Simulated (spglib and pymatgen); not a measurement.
```yaml
crystal:
  lattice:
    - [4.16863, 0.00000, 0.00000]
    - [-2.08431, 3.61014, 0.00000]
    - [0.00000, 0.00000, 23.59955]
  atoms:
    - { symbol: Ba, position: [0.33333, 0.66667, 0.89765] }
    - { symbol: Ba, position: [0.66667, 0.33333, 0.10235] }
    - { symbol: Ba, position: [0.00000, 0.00000, 0.22817] }
    - { symbol: Ba, position: [0.00000, 0.00000, 0.77183] }
    - { symbol: Ba, position: [0.66667, 0.33333, 0.56212] }
    - { symbol: Ba, position: [0.33333, 0.66667, 0.43788] }
    - { symbol: Br, position: [0.66667, 0.33333, 0.33329] }
    - { symbol: Br, position: [0.33333, 0.66667, 0.66671] }
    - { symbol: N, position: [0.66667, 0.33333, 0.83426] }
    - { symbol: N, position: [0.33333, 0.66667, 0.16574] }
    - { symbol: N, position: [0.00000, 0.00000, 0.50000] }
    - { symbol: Cl, position: [0.00000, 0.00000, 0.00000] }
```

Question: Convert this structure to an XYZ file.

Answer: 
```xyz
12
Lattice="4.1686 0.0000 0.0000 -2.0843 3.6101 0.0000 0.0000 0.0000 23.5996" Properties=species:S:1:pos:R:3 pbc="T T T"
Ba     0.0000     2.4068    21.1841
Ba     2.0843     1.2034     2.4154
Ba     0.0000     0.0000     5.3847
Ba     0.0000     0.0000    18.2148
Ba     2.0843     1.2034    13.2658
Ba     0.0000     2.4068    10.3338
Br     2.0843     1.2034     7.8655
Br     0.0000     2.4068    15.7341
N      2.0843     1.2034    19.6882
N      0.0000     2.4068     3.9114
N      0.0000     0.0000    11.7998
Cl     0.0000     0.0000     0.0000
```

Coordinates from mp-1227977 of the Materials Project (computed, not measured). (spglib and pymatgen; tolerance 0.01 Å.)
